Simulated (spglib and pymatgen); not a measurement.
This cell was written in a non-standard basis with a shifted origin.

```
CELL_PARAMETERS angstrom
     -3.06842    -1.15064    -2.27933
    -15.51469     5.95977    17.87722
     -6.36623     5.40322     9.33801
ATOMIC_POSITIONS crystal
  Ca 0.35549 0.47116 0.63661
  Ca 0.35549 0.17320 0.63661
  Cu 0.85549 0.07218 0.63661
  Cu 0.85549 0.26882 0.63661
  Cu 0.85549 0.37554 0.63661
  Cu 0.85549 0.76882 0.63661
  Cu 0.85549 0.57218 0.63661
  Cu 0.85549 0.87554 0.63661
  P  0.35549 0.62456 0.63661
  P  0.35549 0.01980 0.63661
  P  0.35549 0.71664 0.63661
  P  0.35549 0.32218 0.63661
  P  0.35549 0.92772 0.63661
```

### Question
What is the symmetry of this crystal? Give space group, standard cell and sites.

### Answer
Tetragonal, point group 4/mmm, Pearson symbol tI26; the primitive cell holds 13 atoms. Sites, in one of the equivalent choices of origin:

Space group I4/mmm (No. 139); a = b = 3.992 Å, c = 24.409 Å, α = β = γ = 90.00°

```json
[
 {"atom": "Ca", "site": "4e", "symmetry": "4mm", "x": "0.0000", "y": "0.0000", "z": "0.3510"},
 {"atom": "Cu", "site": "4d", "symmetry": "-4m2", "x": "0.0000", "y": "0.5000", "z": "0.2500"},
 {"atom": "Cu", "site": "8g", "symmetry": "2mm.", "x": "0.0000", "y": "0.5000", "z": "0.0534"},
 {"atom": "P", "site": "4e", "symmetry": "4mm", "x": "0.0000", "y": "0.0000", "z": "0.1976"},
 {"atom": "P", "site": "2b", "symmetry": "4/mmm", "x": "0.0000", "y": "0.0000", "z": "0.5000"},
 {"atom": "P", "site": "4e", "symmetry": "4mm", "x": "0.0000", "y": "0.0000", "z": "0.1055"}
]
```

The structure is the DFT-relaxed one (GGA, GGA+U or r2SCAN) of Materials Project entry mp-28660. Analysis: spglib and pymatgen, 0.01 Å.
